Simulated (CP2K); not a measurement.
Input and output of a self-consistent single point for the (110) slab of TiAl (cut from a parent of space group no. 123; 6 atoms in the cell) (CP2K).

Level of theory: PBE, GPW, DZVP-MOLOPT-SR-GTH basis, GTH-PBE potentials (GTH_POTENTIALS) in CP2K.

The change in words: vacuum of 6 angstrom (first run: 14 Å); SURFACE_DIPOLE_CORRECTION: default → T. Reference geometry:
```yaml
crystal:
  lattice:
    - [4.09035, 0.00000, 0.00000]
    - [0.00000, 4.02224, 0.00000]
    - [0.00000, 0.00000, 18.02232]
  atoms:
    - { symbol: Ti, position: [0.00000, 0.75000, 0.38841] }
    - { symbol: Al, position: [0.50000, 0.25000, 0.38841] }
    - { symbol: Ti, position: [0.00000, 0.25000, 0.50000] }
    - { symbol: Al, position: [0.50000, 0.75000, 0.50000] }
    - { symbol: Ti, position: [0.00000, 0.75000, 0.61159] }
    - { symbol: Al, position: [0.50000, 0.25000, 0.61159] }
```

Reference input (self-consistent single point, DFT PBE, GPW, DZVP-MOLOPT-SR-GTH basis, GTH-PBE potentials (GTH_POTENTIALS)): CUTOFF = 600 Ry; REL_CUTOFF = 60 Ry; SMEAR/METHOD = GAUSSIAN; SIGMA = 0.1 eV; KPOINTS/SCHEME = MONKHORST-PACK 4 4 1; GAMMA_CENTERED = T; XC_FUNCTIONAL = PBE; Ti/BASIS_SET = DZVP-MOLOPT-SR-GTH-q12; Ti/POTENTIAL = GTH-PBE-q12; Al/BASIS_SET = DZVP-MOLOPT-SR-GTH-q3; Al/POTENTIAL = GTH-PBE-q3; METHOD = GPW. This run's input differs from it in these lines:

```diff
@@ -11,2 +11,4 @@
     POTENTIAL_FILE_NAME GTH_POTENTIALS
+    SURFACE_DIPOLE_CORRECTION T
+    SURF_DIP_DIR Z
     &QS
@@ -65,3 +67,3 @@
       B 0.00000000 4.02223600 0.00000000
-      C 0.00000000 0.00000000 18.02232000
+      C 0.00000000 0.00000000 10.02233000
       PERIODIC XYZ
@@ -69,8 +71,8 @@
     &COORD
-      Ti       0.00000000     3.01667700     6.99999524
-      Al       2.04517500     1.00555900     6.99999524
-      Ti       0.00000000     1.00555900     9.01112396
-      Al       2.04517500     3.01667700     9.01112396
-      Ti       0.00000000     3.01667700    11.02232476
-      Al       2.04517500     1.00555900    11.02232476
+      Ti       0.00000000     3.01667700     3.00000408
+      Al       2.04517500     1.00555900     3.00000408
+      Ti       0.00000000     1.00555900     5.01112491
+      Al       2.04517500     3.01667700     5.01112491
+      Ti       0.00000000     3.01667700     7.02232592
+      Al       2.04517500     1.00555900     7.02232592
     &END COORD
```

Output (repeated stretches shortened):

```
 SCF WAVEFUNCTION OPTIMIZATION

  Step     Update method      Time    Convergence         Total energy    Change

 *******************************************************************************
 *   ___                                                                       *
 *  /   \                                                                      *
 * [ABORT]                                                                     *
 *  \___/       Dipole correction needs more vacuum space above the surface    *
 *    |                                                                        *
   [... lines left out ...]
 * / \                                                    surface_dipole.F:207 *
 *******************************************************************************

 ===== Routine Calling Stack =====

            9 calc_dipsurf_potential
            8 qs_ks_build_kohn_sham_matrix
            7 rebuild_ks_matrix
            6 qs_ks_update_qs_env
            5 scf_env_do_scf_inner_loop
            4 scf_env_do_scf
            3 qs_energies
            2 qs_forces
            1 CP2K
Abort(1) on node 0 (rank 0 in comm 0): application called MPI_Abort(MPI_COMM_WORLD, 1) - process 0
```

The program stopped with an error. 

The starting cell has typed, rounded lattice constants, without a prior relaxation at this level. The slab is cut from that crystal, and its faces are unrelaxed. Its lattice was rescaled by up to half a per cent. Values carry the incompleteness of an atom-centred basis.
